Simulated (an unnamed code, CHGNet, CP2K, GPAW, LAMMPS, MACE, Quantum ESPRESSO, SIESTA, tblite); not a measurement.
# GPAW runs on amorphous 32Ga2O3-68GeO2 (mol %) (69 atoms), part 2 of 2

Aim: run amorphous 32Ga2O3-68GeO2 (mol %) (69 atoms) in GPAW and see how near its forces come to a plane-wave reference.

Program: GPAW 26.7.0; the method stands at each step. Banners, paths, timers and routine set-up lines are dropped from the logs unmarked, and long logs keep their key lines alone; longer cuts are marked.

So far. Step 3 (PBE, LCAO dzp, h 0.18 Å, other mixer settings): Against the first run (43 %), the force difference from the reference is 43 % (14 SCF steps against 10): another solver or mixer reaches the same state. Step 4 (PBE, LCAO szp(dzp), h 0.18 Å): Against the first run (43 %), the force difference from the reference is 48 %, with 621 basis functions against 897: the smaller basis costs accuracy.

### Step 5. A run with a doubtful setting

Level of this step: Kohn-Sham DFT, PBE, PAW, atomic orbitals (dzp) (GPAW).

run.py reads:

```python
import numpy as np
from ase.io import read
from gpaw import GPAW, FermiDirac

atoms = read("structure.xyz")
atoms.calc = GPAW(
    mode="lcao",
    basis="dzp",
    h=0.18,
    xc="PBE",
    kpts={"size": (1, 1, 1), "gamma": True},
    occupations=FermiDirac(0.05),
    maxiter=3,
    symmetry={"point_group": False},
    txt="gpaw.txt",
)
energy = atoms.get_potential_energy(force_consistent=True)
forces = atoms.get_forces()
print(f"energy {energy:.6f} eV")
print("forces (eV/A)")
for i, (a, f) in enumerate(zip(atoms, forces)):
    print(f"{i:4d} {a.symbol:2s} {f[0]:10.5f} {f[1]:10.5f} {f[2]:10.5f}")
print(f"Fermi level {atoms.calc.get_fermi_level():.4f} eV")
for k in range(len(atoms.calc.get_ibz_k_points())):
    for s in range(atoms.calc.get_number_of_spins()):
        e = atoms.calc.get_eigenvalues(kpt=k, spin=s)
        n = np.searchsorted(e, atoms.calc.get_fermi_level())
        print(f"k {k} spin {s} levels about the Fermi level:", np.round(e[max(n - 6, 0):n], 4).tolist(), "|", np.round(e[n:n + 6], 4).tolist())
```

structure.xyz reads:

```xyz
69
Lattice="9.77983 0.00000 0.00000 0.00000 9.77983 0.00000 0.00000 0.00000 9.77983" Properties=species:S:1:pos:R:3 pbc="T T T"
[... 69 atom lines left out: the same atoms as in the first run ...]
```

Command:

```sh
$ OMP_NUM_THREADS=1 python run.py > output.txt
```

What it wrote:

```text
gpaw.KohnShamConvergenceError
```

gpaw.txt:

```text
Input parameters:
  mode=LCAO(),
  basis={'default': 'dzp'},
  h=0.18,
  kpts=MonkhorstPack(size=(1, 1, 1), gamma=True),
  maxiter=3,
  occupations=Occupations(name='fermi-dirac', width=0.05, fixmagmom=False),
  symmetry=Symmetry(point_group=False),
  xc=XC(name='PBE')
Unit cell  # Å
| periodic |        x |        y |        z |  lengths |    angles |
|----------|----------|----------|----------|----------|-----------|
|      yes | 9.779830 | 0.000000 | 0.000000 | 9.779830 | 90.000000 |
|      yes | 0.000000 | 9.779830 | 0.000000 | 9.779830 | 90.000000 |
|      yes | 0.000000 | 0.000000 | 9.779830 | 9.779830 | 90.000000 |
Number of symmetries: 1
Symmetry operations  # r_c * U_cc + t_c -> r_c
|   | kind |            matrix            |
|---|------|------------------------------|
[... lines left out ...]
    name:    Germanium
    Z:       32.0
    valence: 4
    core:    28
    LCAO basis set for Ge:
      Name: dzp
      Number of radial functions: 5
      Number of spherical harmonics: 13
        l=0, rc=6.6406 Bohr: 4s-sz confined orbital
        l=1, rc=8.9688 Bohr: 4p-sz confined orbital
        l=0, rc=3.7500 Bohr: 4s-dz split-valence wave
        l=1, rc=5.3281 Bohr: 4p-dz split-valence wave
        l=2, rc=8.9688 Bohr: d-type Gaussian polarization
      Number of RI-basis functions 0
  O:
    name:    Oxygen
    Z:       8.0
    valence: 6
    core:    2
    LCAO basis set for O:
      Name: dzp
      Number of radial functions: 5
      Number of spherical harmonics: 13
        l=0, rc=4.3438 Bohr: 2s-sz confined orbital
        l=1, rc=5.3906 Bohr: 2p-sz confined orbital
        l=0, rc=2.2969 Bohr: 2s-dz split-valence wave
        l=1, rc=2.8906 Bohr: 2p-dz split-valence wave
        l=2, rc=5.3906 Bohr: d-type Gaussian polarization
      Number of RI-basis functions 0
Reference energy: -1466682.851680  # eV
eigensolver:
density mixing:
  MSR1-Mixer
occupation numbers:
  Fermi-Dirac:
    width: 0.0500  # eV
FastPoissonSolver using
    Stencil: 6*3+1=19 point O(h^6) finite-difference Laplacian
xc functional:
  name: PBE with 2 nearest neighbor stencil
interpolation: tri-quintic # 5. degree polynomial
convergence criteria:
- Maximum [total energy] change in last 3 cyles: 0.0005 eV / valence electron
- Maximum integral of absolute [dens]ity change: 0.0001 electrons / valence electron
- Maximum integral of absolute [eigenst]ate change: 4e-08 eV^2 / valence electron
maximum number of iterations: 3
SCF iterations
|iter     |      energy | eigst |  dens |
|---------|-------------|-------|-------|
|iter:   1| -435.927181 |      c|       |
|iter:   2| -423.037798 |      c| -0.74 |
|iter:   3| -384.887585 |      c| -0.79 |
```

Hardware: 1 thread of Arm Neoverse V1, shared host.

The run stopped without converging, so its numbers are no property of the system. The fault in the input: too few SCF iterations (iteration limit 3).

### Step 6. Side by side

Differences are against the plane-wave reference, forces as r.m.s. over components; share is that over the reference's r.m.s. force, slope the least-squares factor from reference forces to these. Total energies of different programs have different zeros and aren't compared.

| run | Δ force, r.m.s. (meV/Å) | share (%) | slope | Δ gap (eV) | cores |
| --- | --- | --- | --- | --- | --- |
| reference | - | - | - | - | 4 |
| GPAW PBE, LCAO dzp, h 0.18 Å | 426 | 43.3 | 1.251 | -0.146 | 1 |
| GPAW PBE, LCAO dzp, h 0.18 Å, other mixer settings | 427 | 43.4 | 1.252 | -0.146 | 1 |
| GPAW PBE, LCAO szp(dzp), h 0.18 Å (coarse) | 477 | 48.4 | 1.309 | -0.385 | 1 |

Rows marked coarse were listed beforehand as settings not expected to be converged; some can still land near the reference.

Within one program, basis, potentials and functional, energies share a zero. Each run against its twin at the usual cutoff or grid and solver:

| run | twin | Δ energy (meV/atom) | Δ force, r.m.s. (meV/Å) |
| --- | --- | --- | --- |
| GPAW PBE, LCAO dzp, h 0.18 Å, other mixer settings | LCAO dzp, h 0.18 Å | 0 | 1.78 |

### Step 7. What came out

* nearest in forces: a tie at 43 % of 2 runs: GPAW PBE, LCAO dzp, h 0.18 Å; GPAW PBE, LCAO dzp, h 0.18 Å, other mixer settings

What this shows: The PBE runs in local orbitals, coarse settings apart, differ by 43 % in each run; basis, grid and potentials can all enter, and differences of this size make the forces unusable. Runs with settings chosen to be coarse differ by 48 % (GPAW PBE, LCAO szp(dzp), h 0.18 Å), their programs' other errors included. GPAW PBE, LCAO dzp, h 0.18 Å is among the nearest, at 43 %. GPAW PBE, LCAO szp(dzp), h 0.18 Å stiffens the forces by a factor of 1.31 while following their directions (correlation 0.962); the slopes of the 3 GPAW runs lie between 1.25 and 1.31. At the same functional, gaps differ from the reference's 1.11 eV by between -0.38 and -0.15 eV. The potentials hold different valence shells: 602 electrons in the reference, 352 in GPAW; this bears on differences. GPAW's setups keep the filled d shell of Ga and Ge in the core. GPAW's Ga setup keeps the 3d shell in the core. The quench rate of 20 K/ps is many orders above laboratory rates, so the cell is likely richer in defects and strain than a real sample. The network of bonds at the start is that of the classical potential that made the cell, and needn't be the one that DFT or experiment would give. The reference's stress is far from hydrostatic: its diagonal is 1.6, 2.1, -1.8 GPa, compression counted positive. The electronic-structure runs sample only Γ, in a cell whose shortest periodic width is 10 Å.

[Also dropped from logs without a mark: logging warnings of Python, and SIESTA's first energy breakdown and zero terms.]

[Logs are printed without paths, hosts, clocks, repeated set-up lines and the standing remarks that a program may print on its own settings, such as how far it seeks lower states.]

[Hosts, paths, dates, database ids (printed as entryN), source tags and the programs' standing remarks are cut or masked in the printed files.]

[This study's Quantum ESPRESSO runs used version 7.5.]
